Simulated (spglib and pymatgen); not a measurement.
```cif
data_B18Fe9Sm12
_chemical_formula_sum 'Sm12 Fe9 B18'
_space_group_name_H-M_alt 'R-3m :H'
_space_group_IT_number 166
_space_group_name_Hall '-R 3 2"'
_cell_length_a 5.35748
_cell_length_b 5.35748
_cell_length_c 22.34384
_cell_angle_alpha 90.000
_cell_angle_beta 90.000
_cell_angle_gamma 120.000
loop_
_atom_site_label
_atom_site_type_symbol
_atom_site_symmetry_multiplicity
_atom_site_Wyckoff_symbol
_atom_site_fract_x
_atom_site_fract_y
_atom_site_fract_z
_atom_site_occupancy
Sm1 Sm 6 c 0.00000 0.00000 0.25677 1
Sm2 Sm 6 c 0.00000 0.00000 0.41119 1
Fe1 Fe 3 a 0.00000 0.00000 0.00000 1
Fe2 Fe 6 c 0.00000 0.00000 0.11500 1
B1 B 18 g 0.33292 0.33292 0.50000 1
```

Question: Decompose the zone-centre vibrations into irreducible representations and say which are IR or Raman active.

Answer: Point group -3m, 13 atoms in the primitive cell, 39 modes. Γ = 4A1g + 2A2g + 6Eg + A1u + 6A2u + 7Eu. Acoustic: A2u + Eu. IR active: 5A2u + 6Eu. Raman active: 4A1g + 6Eg. Silent: 2A2g + A1u. (Labels as in phonopy's character tables, standard setting.)

The structure is the DFT-relaxed one (GGA, GGA+U or r2SCAN) of Materials Project entry mp-1104274. Analysis: spglib and pymatgen, 0.01 Å.
